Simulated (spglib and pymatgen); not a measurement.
**La$_{2}$CuBiS$_{5}$ structure problem**

Space group Pnma (No. 62); a = 12.0305 Å, b = 3.9996 Å, c = 17.0612 Å, α = β = γ = 90.00°

| atom | site | symmetry | x | y | z |
|---|---|---|---|---|---|
| La | 4c | .m. | 0.0331 | 0.2500 | 0.3270 |
| La | 4c | .m. | 0.3736 | 0.2500 | 0.4026 |
| Cu | 4c | .m. | 0.4082 | 0.2500 | 0.0021 |
| Bi | 4c | .m. | 0.1999 | 0.7500 | 0.1368 |
| S | 4c | .m. | 0.0108 | 0.2500 | 0.7981 |
| S | 4c | .m. | 0.0861 | 0.2500 | 0.5727 |
| S | 4c | .m. | 0.1061 | 0.2500 | 0.0312 |
| S | 4c | .m. | 0.2639 | 0.2500 | 0.2339 |
| S | 4c | .m. | 0.1909 | 0.7500 | 0.3892 |

**Question.** Compute the powder pattern for neutron radiation (λ = 1.5401 Å).

**Answer.** Simulated powder pattern, neutron, λ = 1.5401 Å (kinematic, ideal powder, no thermal factors, coherent scattering alone; the 30 strongest lines at most, above 1 %, up to 2θ = 90°):

```json
[
 {"2θ (°)": "8.98", "d (Å)": "9.832", "I/Imax (%)": "23", "hkl": "(101)"},
 {"2θ (°)": "22.75", "d (Å)": "3.904", "I/Imax (%)": "24", "hkl": "(301)"},
 {"2θ (°)": "24.50", "d (Å)": "3.629", "I/Imax (%)": "25", "hkl": "(302)"},
 {"2θ (°)": "26.74", "d (Å)": "3.331", "I/Imax (%)": "37", "hkl": "(210)"},
 {"2θ (°)": "27.13", "d (Å)": "3.283", "I/Imax (%)": "28", "hkl": "(105)"},
 {"2θ (°)": "28.24", "d (Å)": "3.157", "I/Imax (%)": "61", "hkl": "(113)"},
 {"2θ (°)": "31.50", "d (Å)": "2.836", "I/Imax (%)": "55", "hkl": "(402)"},
 {"2θ (°)": "31.52", "d (Å)": "2.835", "I/Imax (%)": "100", "hkl": "(114)"},
 {"2θ (°)": "35.33", "d (Å)": "2.537", "I/Imax (%)": "40", "hkl": "(115)"},
 {"2θ (°)": "35.37", "d (Å)": "2.535", "I/Imax (%)": "34", "hkl": "(313)"},
 {"2θ (°)": "37.37", "d (Å)": "2.404", "I/Imax (%)": "30", "hkl": "(410)"},
 {"2θ (°)": "37.70", "d (Å)": "2.383", "I/Imax (%)": "50", "hkl": "(215)"},
 {"2θ (°)": "40.70", "d (Å)": "2.214", "I/Imax (%)": "22", "hkl": "(413)"},
 {"2θ (°)": "41.39", "d (Å)": "2.179", "I/Imax (%)": "24", "hkl": "(315)"},
 {"2θ (°)": "43.15", "d (Å)": "2.094", "I/Imax (%)": "47", "hkl": "(414)"},
 {"2θ (°)": "45.19", "d (Å)": "2.004", "I/Imax (%)": "54", "hkl": "(512)"},
 {"2θ (°)": "45.30", "d (Å)": "2.000", "I/Imax (%)": "82", "hkl": "(020)"},
 {"2θ (°)": "49.27", "d (Å)": "1.847", "I/Imax (%)": "42", "hkl": "(317)"},
 {"2θ (°)": "50.78", "d (Å)": "1.796", "I/Imax (%)": "46", "hkl": "(218)"},
 {"2θ (°)": "56.22", "d (Å)": "1.634", "I/Imax (%)": "40", "hkl": "(422)"},
 {"2θ (°)": "65.01", "d (Å)": "1.433", "I/Imax (%)": "32", "hkl": "(715)"},
 {"2θ (°)": "66.15", "d (Å)": "1.411", "I/Imax (%)": "22", "hkl": "(621)"},
 {"2θ (°)": "74.61", "d (Å)": "1.271", "I/Imax (%)": "24", "hkl": "(3 1 12)"},
 {"2θ (°)": "74.97", "d (Å)": "1.265", "I/Imax (%)": "24", "hkl": "(134)"},
 {"2θ (°)": "75.24", "d (Å)": "1.262", "I/Imax (%)": "23", "hkl": "(816)"},
 {"2θ (°)": "76.27", "d (Å)": "1.247", "I/Imax (%)": "31", "hkl": "(0 1 13)"},
 {"2θ (°)": "83.59", "d (Å)": "1.155", "I/Imax (%)": "22", "hkl": "(532)"},
 {"2θ (°)": "87.47", "d (Å)": "1.114", "I/Imax (%)": "22", "hkl": "(6 1 12)"},
 {"2θ (°)": "87.75", "d (Å)": "1.111", "I/Imax (%)": "22", "hkl": "(238)"},
 {"2θ (°)": "88.66", "d (Å)": "1.102", "I/Imax (%)": "25", "hkl": "(922)"}
]
```

The structure is the DFT-relaxed one (GGA, GGA+U or r2SCAN) of Materials Project entry mp-1195675. Worked out with spglib and pymatgen to 0.01 Å.
